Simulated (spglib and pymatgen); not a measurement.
Space group P4/nmm, origin choice 1 (No. 129); a = b = 4.509 Å, c = 9.976 Å, α = β = γ = 90.00°

```tsv
atom	site	symmetry	x	y	z
Pr	2c	4mm	0.5000	0.0000	0.2495
Sb	2c	4mm	0.0000	0.5000	0.1459
Sb	2b	-4m2	0.5000	0.5000	0.5000
Pd	2a	-4m2	0.0000	0.0000	0.0000
```

### Question
Do the factor-group analysis of the Γ-point phonons.

### Answer
Point group 4/mmm, 8 atoms in the primitive cell, 24 modes. Γ = 2A1g + 2B1g + 4Eg + 4A2u + 4Eu. Acoustic: A2u + Eu. IR active: 3A2u + 3Eu. Raman active: 2A1g + 2B1g + 4Eg. Silent: none. (Labels as in phonopy's character tables, standard setting.)

### Question
Which tensor components does the point group allow?

### Answer
```
Property                                                                               Result
------------------------  -------------------------------------------------------------------
Point group                                                                             4/mmm
Centre of inversion                                                                       yes
Chiral (Sohncke) group                                                                     no
Spontaneous polarisation                                                            forbidden
Dielectric tensor                                       2 independent; non-zero ε11, ε22, ε33
Piezoelectric tensor                                                                 all zero
Elastic tensor            6 independent; non-zero C11, C12, C13, C22, C23, C33, C44, C55, C66
```

(Cartesian frame: a along x, b in the xy plane; Voigt indices.)

Coordinates from mp-20532 of the Materials Project (computed, not measured). By spglib and pymatgen, symprec 0.01 Å.
